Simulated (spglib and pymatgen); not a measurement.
```cif
data_Ba4Ni4O20Yb8
_chemical_formula_sum 'Ba4 Yb8 Ni4 O20'
_space_group_name_H-M_alt 'Pnma'
_space_group_IT_number 62
_space_group_name_Hall '-P 2ac 2n'
_cell_length_a 12.13697
_cell_length_b 5.63833
_cell_length_c 6.99664
_cell_angle_alpha 90.000
_cell_angle_beta 90.000
_cell_angle_gamma 90.000
loop_
_space_group_symop_operation_xyz
  'x, y, z'
  '-x, -y, -z'
  '-x+1/2, -y, z+1/2'
  'x+1/2, y, -z+1/2'
  'x+1/2, -y+1/2, -z+1/2'
  '-x+1/2, y+1/2, z+1/2'
  '-x, y+1/2, -z'
  'x, -y+1/2, z'
loop_
_atom_site_label
_atom_site_type_symbol
_atom_site_symmetry_multiplicity
_atom_site_Wyckoff_symbol
_atom_site_fract_x
_atom_site_fract_y
_atom_site_fract_z
_atom_site_occupancy
Ba1 Ba 4 c 0.10161 0.75000 0.06949 1
Yb1 Yb 4 c 0.07608 0.25000 0.39267 1
Yb2 Yb 4 c 0.29685 0.25000 0.11529 1
Ni1 Ni 4 c 0.15713 0.25000 0.79629 1
O1 O 4 c 0.10609 0.25000 0.05684 1
O2 O 8 d 0.23338 0.51408 0.34716 1
O3 O 8 d 0.06331 0.02073 0.68392 1
```

Question: How many optical modes are there at Γ, of which symmetry, and which show in IR and Raman spectra?

Answer: Point group mmm, 36 atoms in the primitive cell, 108 modes. Γ = 16Ag + 11B1g + 16B2g + 11B3g + 11Au + 16B1u + 11B2u + 16B3u. Acoustic: B1u + B2u + B3u. IR active: 15B1u + 10B2u + 15B3u. Raman active: 16Ag + 11B1g + 16B2g + 11B3g. Silent: 11Au. (Labels as in phonopy's character tables, standard setting.)

Coordinates from mp-20445 of the Materials Project (computed, not measured). Worked out with spglib and pymatgen to 0.01 Å.
